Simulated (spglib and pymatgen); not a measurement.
**Sc4Co4Ge7: a form to analyse**

Space group I4/mmm (No. 139); a = b = 13.260 Å, c = 5.229 Å, α = β = γ = 90.00°

```tsv
atom	site	symmetry	x	y	z
Sc	8h	m.2m	0.1397	0.1397	0.0000
Sc	8j	m2m.	0.0000	0.1961	0.5000
Co	16k	..2	0.1481	0.3519	0.2500
Ge	8h	m.2m	0.2931	0.2931	0.0000
Ge	8i	m2m.	0.0000	0.2913	0.0000
Ge	8j	m2m.	0.0938	0.5000	0.0000
Ge	4e	4mm	0.0000	0.0000	0.2524
```

Primitive lattice vectors (Å):
```
-6.6298   6.6298   2.6147
 6.6298  -6.6298   2.6147
 6.6298   6.6298  -2.6147
```

### Question
Give the reciprocal lattice vectors (with 2π) and the volume of the Brillouin zone.

### Answer
rows in 1/Å:
```
0.0000  0.4739  1.2015
0.4739  0.0000  1.2015
0.4739  0.4739  0.0000
```

Zone volume 0.5396 Å⁻³.

### Question
Reduce the Γ-centred 10×10×10 Monkhorst–Pack mesh by symmetry and time reversal: how many points are left?

### Answer
102 of 1000.

Structure: Materials Project mp-1192696, relaxed with DFT. Analysis: spglib and pymatgen, 0.01 Å.
